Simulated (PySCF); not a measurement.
Gas-phase reaction: 2 H₂ + 3 SiF₄ + SiO₂ ⇌ 2 SiHF₃ + 2 SiF₃OH

Method: PySCF energies plus ideal-gas RRHO corrections (1 bar). † marks an energy on the PBE0/def2-TZVP geometry and frequencies; other levels use their own. MP2 and CCSD(T) freeze the core. 6-31G* has spherical d functions here. All species are closed-shell singlets. B3LYP is the form with VWN-RPA correlation. SiF₃OH: computed as isolated molecules; such fragments, hydroxides, amides, oligomers or adducts are transient or little studied in the gas. MP2 isn't extrapolated to the basis-set limit; its ΔH°(298 K) is -378.5 kJ in def2-SVP and -366.1 kJ in def2-TZVPP. CCSD(T) isn't extrapolated to the basis-set limit; its ΔH°(298 K) is -394.1 kJ in def2-SVP and -385.8 kJ in def2-TZVPP. The harmonic model lacks anharmonicity and excited electronic states, which grow with temperature; levels with a mode under 35 cm⁻¹ are left out. Internal rotation in SiF₃OH is treated as a harmonic vibration of one conformer, which makes the entropy rough. Warning, large T1 diagnostic: SiO₂ (CCSD(T)/def2-SVP†, CCSD(T)/def2-TZVPP†).

```
level                ΔE electronic, kJ  ΔH°(298 K), kJ  ΔS°(298 K), J/K  ΔG°(2500 K), kJ
-------------------  -----------------  --------------  ---------------  ---------------
B3LYP/6-31G*                      -396            -360             -150               27
BLYP/def2-TZVP†                   -349            -314             -155               83
CCSD(T)/def2-SVP†                 -429            -394             -155                3
CCSD(T)/def2-TZVPP†               -421            -386             -155               11
HF/def2-TZVP†                     -497            -461             -155              -65
MP2/def2-SVP†                     -414            -378             -155               18
MP2/def2-TZVPP†                   -401            -366             -155               31
PBE/def2-SVP                      -411            -378             -153               12
r2SCAN/def2-TZVP†                 -412            -376             -155               21
LDA/def2-TZVP†                    -461            -425             -155              -29
```
ΔH° is lowest at HF/def2-TZVP† and highest at BLYP/def2-TZVP†. No reference value is set beside these.
